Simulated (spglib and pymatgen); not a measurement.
**Na4Sr(SiO3)3: a form to analyse**

```
Na4Sr(SiO3)3
1.0
    3.87249    -5.46739     0.00000
    3.87249     5.46739     0.00000
   -3.86366     0.00000     5.46642
Na Sr Si O
4 1 3 9
Direct
  0.49620   0.50380   0.00000
  0.02470   0.97530   0.50000
  0.44370   0.97670   0.97360
  0.02330   0.55630   0.02640
  0.49520   0.50480   0.50000
  0.96080   0.03920   0.00000
  0.96150   0.43090   0.46460
  0.56910   0.03850   0.53540
  0.97750   0.24650   0.23850
  0.75350   0.02250   0.76150
  0.83810   0.77190   0.97090
  0.22810   0.16190   0.02910
  0.83440   0.57500   0.37580
  0.42500   0.16560   0.62420
  0.23100   0.57720   0.70040
  0.42280   0.76900   0.29960
  0.76310   0.23690   0.50000
```

**Question.** Compute the reciprocal basis b1, b2, b3 (a_i·b_j = 2π δ_ij).

**Answer.** rows in 1/Å:
```
 0.8113  -0.5746   0.5734
 0.8113   0.5746   0.5734
 0.0000   0.0000   1.1494
```

Zone volume 1.072 Å⁻³.

**Question.** Reduce the Γ-centred 8×8×8 Monkhorst–Pack mesh by symmetry and time reversal: how many points are left?

**Answer.** 150 of 512.

Coordinates from mp-1105620 of the Materials Project (computed, not measured). Worked out with spglib and pymatgen to 0.01 Å.
